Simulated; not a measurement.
# MgSe in CdSe: predicting the transmission of electrons through a thicker layer

Set-up. Plane waves with PAW datasets, r2SCAN. A layer of MgSe (zinc blende 001) is set into CdSe (zinc blende 001), which serves as both leads, on a net of side 4.243 Å (strains of −3.2 and 0.0 % against typed lattice constants near PBE's; against this functional's own they differ, even in sign), with spacings from relaxations of each crystal; the joins are as laid, not relaxed. T is the transmission of one spin for electrons 0.15 eV into the lead's conduction band (from the first grid energy with a channel), at the zone centre across the current, summed over the channels open there; d is the cell's length less the lead's stretch. The conduction offset, layer less lead, is +1.39 eV between the band edges, whatever their valley.

Runs in hand:

```
  stack (planes)  d (Å)       T
CdSe 12 / MgSe 2   3.02   0.526
CdSe 12 / MgSe 4   5.95   0.189
CdSe 12 / MgSe 6   8.89  0.0453
CdSe 12 / MgSe 8  11.83   0.014
```

**Question.** A further stack, CdSe 12 / MgSe 10, has d = 14.76 Å. Fit T ∝ exp(−βd) to the rows shown and predict its T.

Working: Take y = ln T: −0.64, −1.67, −3.09 and −4.27. The means are d = 7.42 Å and y = −2.42; Σ(Δd Δy) = −18.08 and Σ(Δd)² = 43.13, so the slope is −0.419 Å⁻¹ (β = 0.419 Å⁻¹). At d = 14.76 Å, y = −2.42 − 0.419 × 7.34 = −5.49, or T = 4.11e−3.

Check: The run gave T = 4.17e−3. The prediction is 0.986 times that, a miss under 10 %.

Caveats: The energy is tied to a grid of 0.06 eV, and to each cell's own Fermi level, so its depth in the band drifts by up to a step between stacks, which bends ln T. Semilocal functionals make gaps too small, often by an eV or more, which enters masses, offsets and β. No spin-orbit coupling. Series are chosen for lead steps under 40 meV (30 for wells), a barrier that blocks and a steady trend in the rows shown; the data set holds 236 series of this kind, and not all pass.

Measured cost of this study's runs, whether or not they are used above (r2SCAN), all on 4 threads of Arm Neoverse V2, shared host:

| run | formula | atoms | k-mesh | cutoff | runs | wall time |
| --- | --- | --- | --- | --- | --- | --- |
| cell relaxation | MgSe | 4 | 6×6×4 | 500 eV | 1 | 13 s |
| SCF and bands | MgSe | 4 | 6×6×4 | 500 eV | 1 | 14 s |
| cell relaxation | CdSe | 4 | 6×6×4 | 500 eV | 1 | 13 s |
| SCF and bands | CdSe | 4 | 6×6×4 | 500 eV | 1 | 19 s |
| SCF and transmission | MgCd6Se7 | 14 | 6×6×1 | 500 eV | 1 | 64 s |
| SCF and transmission | MgCd3Se4 | 16 | 6×6×1 | 500 eV | 1 | 66 s |
| SCF and transmission | MgCd2Se3 | 18 | 6×6×1 | 500 eV | 1 | 98 s |
| SCF and transmission | Mg2Cd3Se5 | 20 | 6×6×1 | 500 eV | 1 | 93 s |
| SCF, transmission and DOS | Mg5Cd6Se11 | 22 | 6×6×1 | 500 eV | 2 | 2.4 to 2.5 min each |
| align-bands (post-processing) | Mg5Cd6Se11 | 22 | – | – | 1 | 0.07 s |
| relaxation of atoms | Mg5Cd6Se11 | 22 | 6×6×1 | 500 eV | 1 | 4.4 min |

[Logs are printed without paths, hosts, clocks, repeated set-up lines and the standing remarks that a program may print on its own settings, such as how far it seeks lower states.]
